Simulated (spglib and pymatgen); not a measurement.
Space group P2₁/c (No. 14); a = 7.221 Å, b = 9.945 Å, c = 11.574 Å, α = γ = 90.00°, β = 125.94°

```
atom  site  symmetry       x       y       z
----  ----  --------  ------  ------  ------
Al      4e         1  0.4305  0.0408  0.1836
Ga      4e         1  0.0748  0.2847  0.2145
Cl      4e         1  0.2078  0.5702  0.1760
Cl      4e         1  0.2592  0.2160  0.0530
Cl      4e         1  0.2880  0.0189  0.3020
Cl      4e         1  0.3729  0.8659  0.0589
```

Question: Expand the sites to the full conventional cell.

Answer: 24 atoms, in fractional coordinates:

| atom | x | y | z |
|---|---|---|---|
| Al | 0.4305 | 0.0408 | 0.1836 |
| Al | 0.4305 | 0.4592 | 0.6836 |
| Al | 0.5695 | 0.5408 | 0.3164 |
| Al | 0.5695 | 0.9592 | 0.8164 |
| Ga | 0.0748 | 0.2153 | 0.7145 |
| Ga | 0.0748 | 0.2847 | 0.2145 |
| Ga | 0.9252 | 0.7153 | 0.7855 |
| Ga | 0.9252 | 0.7847 | 0.2855 |
| Cl | 0.2078 | 0.5702 | 0.1760 |
| Cl | 0.2078 | 0.9298 | 0.6760 |
| Cl | 0.7922 | 0.0702 | 0.3240 |
| Cl | 0.7922 | 0.4298 | 0.8240 |
| Cl | 0.2592 | 0.2160 | 0.0530 |
| Cl | 0.2592 | 0.2840 | 0.5530 |
| Cl | 0.7408 | 0.7160 | 0.4470 |
| Cl | 0.7408 | 0.7840 | 0.9470 |
| Cl | 0.2880 | 0.0189 | 0.3020 |
| Cl | 0.2880 | 0.4811 | 0.8020 |
| Cl | 0.7120 | 0.5189 | 0.1980 |
| Cl | 0.7120 | 0.9811 | 0.6980 |
| Cl | 0.3729 | 0.6341 | 0.5589 |
| Cl | 0.3729 | 0.8659 | 0.0589 |
| Cl | 0.6271 | 0.1341 | 0.9411 |
| Cl | 0.6271 | 0.3659 | 0.4411 |

The structure is the DFT-relaxed one (GGA, GGA+U or r2SCAN) of Materials Project entry mp-541111. Analysis: spglib and pymatgen, 0.01 Å.
